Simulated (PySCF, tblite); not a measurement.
Dissociation curve of AlF, singlet.

- UKS-B3LYP/LANL2DZ = unrestricted B3LYP/LANL2DZ, with its core potentials past Ne (PySCF 2.14.0)
- RKS-B3LYP/6-31G* = restricted B3LYP/6-31G*, spherical d (PySCF)
- GFN2-xTB, 300 K electronic temperature (tblite)
- UCCSD(T) = CCSD(T) on UHF/cc-pVDZ, 6 core orbitals frozen (PySCF 2.14.0)

Energies relative to the lowest point of each curve near equilibrium, in kcal/mol; the last columns give the difference from UCCSD(T):

```
R / Å  UKS-B3LYP/LANL2DZ  RKS-B3LYP/6-31G*  GFN2-xTB  UCCSD(T)  UKS-B3LYP/LANL2DZ − UCCSD(T)  RKS-B3LYP/6-31G* − UCCSD(T)  GFN2-xTB − UCCSD(T)
-----  -----------------  ----------------  --------  --------  ----------------------------  ---------------------------  -------------------
1.33                86.6              71.8      70.1      85.9                           0.7                        -14.1                -15.8
1.41                47.3              35.1      31.1      45.4                           2.0                        -10.3                -14.2
1.51                18.7              10.8       8.2      16.6                           2.1                         -5.8                 -8.5
1.58                 7.8               3.0       1.8       6.2                           1.7                         -3.2                 -4.4
1.62                 4.1               0.8       0.3       2.8                           1.3                         -1.9                 -2.4
1.66                 1.6               0.0       0.0       0.8                           0.9                         -0.8                 -0.8
1.70                 0.3               0.2       0.5       0.0                           0.3                          0.2                  0.5
1.75                 0.0               1.8       2.1       0.4                          -0.4                          1.4                  1.7
1.82                 1.3               5.6       5.5       2.9                          -1.6                          2.6                  2.6
1.93                 6.3              14.1      12.6      10.1                          -3.7                          4.0                  2.5
2.06                14.8              26.1      22.4      21.3                          -6.5                          4.8                  1.1
2.25                29.1              44.5      37.9      39.6                         -10.4                          4.9                 -1.6
2.50                47.9              66.9      58.7      62.8                         -14.9                          4.0                 -4.1
2.71                62.2              83.1      75.4      80.0                         -17.8                          3.1                 -4.6
3.00                79.1             101.5      95.8     102.1                         -23.0                         -0.6                 -6.4
3.31                93.3             116.7         —     119.5                         -26.2                         -2.8                    —
3.64               103.1             129.0         —     132.2                         -29.1                         -3.3                    —
4.09               111.1             141.3         —     139.7                         -28.5                          1.6                    —
4.49               115.7             149.2         —     141.6                         -25.9                          7.6                    —
4.95               119.1             155.5         —     142.3                         -23.1                         13.2                    —
5.87                   —             162.8         —     142.6                             —                         20.2                    —
6.63                   —             165.9         —     142.7                             —                         23.3                    —
```

UKS-B3LYP/LANL2DZ is furthest from UCCSD(T) at 3.64 (-29.1 kcal/mol, below); its mean absolute difference over the points is 11.0 kcal/mol.

RKS-B3LYP/6-31G* is furthest from UCCSD(T) at 6.63 (23.3 kcal/mol, above); its mean absolute difference over the points is 6.1 kcal/mol.

GFN2-xTB is furthest from UCCSD(T) at 1.33 (-15.8 kcal/mol, below); its mean absolute difference over the points is 4.7 kcal/mol.

Dashes: no converged value, or the column stops at the first point that the program doubted or that broke a chosen test of continuity, which isn't proof of a fault.

The unrestricted determinant behind UKS-B3LYP/LANL2DZ is spin-contaminated at 3.31 to 4.95, 6.63 Å (<S²> up to 1.0, against 0.00 for a pure singlet). The restricted form behind RKS-B3LYP/6-31G* keeps the bonding electrons paired and can't separate into open-shell fragments. The unrestricted determinant behind UCCSD(T) is spin-contaminated at 3.00 to 6.63 Å (<S²> up to 1.0, against 0.00 for a pure singlet).
